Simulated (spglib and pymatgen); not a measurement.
## LiYbPb structure problem

Space group P-6m2 (No. 187); a = b = 4.9572 Å, c = 10.9196 Å, α = β = 90.00°, γ = 120.00°

```json
[
 {"atom": "Li", "site": "2g", "symmetry": "3m.", "x": "0.0000", "y": "0.0000", "z": "0.1959"},
 {"atom": "Li", "site": "1d", "symmetry": "-6m2", "x": "0.3333", "y": "0.6667", "z": "0.5000"},
 {"atom": "Yb", "site": "2i", "symmetry": "3m.", "x": "0.6667", "y": "0.3333", "z": "0.3335"},
 {"atom": "Yb", "site": "1e", "symmetry": "-6m2", "x": "0.6667", "y": "0.3333", "z": "0.0000"},
 {"atom": "Pb", "site": "2h", "symmetry": "3m.", "x": "0.3333", "y": "0.6667", "z": "0.1549"},
 {"atom": "Pb", "site": "1b", "symmetry": "-6m2", "x": "0.0000", "y": "0.0000", "z": "0.5000"}
]
```

Problem. List the spots of the zero-order Laue zone for the beam along [1 -1 0].

Solution. one of each Friedel pair, out to 0.98 1/Å (kinematic intensities, thin crystal, no double diffraction; above 0.5 % of the strongest):

| hkl | g (1/Å) | d (Å) | I (%) |
|---|---|---|---|
| 003 | 0.275 | 3.640 | 2.2 |
| 110 | 0.403 | 2.479 | 100 |
| 005 | 0.458 | 2.184 | 0.9 |
| 113 | 0.488 | 2.049 | 0.8 |
| 1 1 -3 | 0.488 | 2.049 | 0.8 |
| 006 | 0.549 | 1.820 | 55 |
| 115 | 0.610 | 1.639 | 0.6 |
| 1 1 -5 | 0.610 | 1.639 | 0.6 |
| 116 | 0.682 | 1.467 | 37 |
| 1 1 -6 | 0.682 | 1.467 | 37 |
| 008 | 0.733 | 1.365 | 1.3 |
| 220 | 0.807 | 1.239 | 29 |
| 118 | 0.836 | 1.196 | 1.0 |
| 1 1 -8 | 0.836 | 1.196 | 1.0 |
| 226 | 0.976 | 1.024 | 18 |
| 2 2 -6 | 0.976 | 1.024 | 18 |

Coordinates from mp-21242 of the Materials Project (computed, not measured). By spglib and pymatgen, symprec 0.01 Å.
